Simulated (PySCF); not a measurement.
Gas-phase reaction: 2 Si₂H₅ + C₄H₈ (cis-2-butene) ⇌ 2 vinylsilane + Si₂H₆

Method: PySCF energies plus ideal-gas RRHO corrections (1 bar). † marks an energy on the PBE0/def2-TZVP geometry and frequencies; other levels use their own. MP2 freezes the core. 6-31G* has spherical d functions here. Open shells (unrestricted): Si₂H₅ (multiplicity 2); the rest are closed-shell singlets. B3LYP is the form with VWN-RPA correlation. Si₂H₅: computed as isolated molecules; such fragments, hydroxides, amides, oligomers or adducts are transient or little studied in the gas. MP2 isn't extrapolated to the basis-set limit.

```tsv
level	ΔH°(298 K), kJ
B3LYP/6-31G*	…
BLYP/def2-TZVP†	…
MP2/def2-SVP†	…
PBE/def2-TZVP†	-145
PBE0/def2-QZVP†	-144
PBE0/def2-TZVP	-143
r2SCAN/def2-TZVP†	-146
```

Task: What belongs in the gaps?

Result: 
- B3LYP/6-31G*, ΔH°(298 K), kJ: -156
- BLYP/def2-TZVP†, ΔH°(298 K), kJ: -183
- MP2/def2-SVP†, ΔH°(298 K), kJ: -161
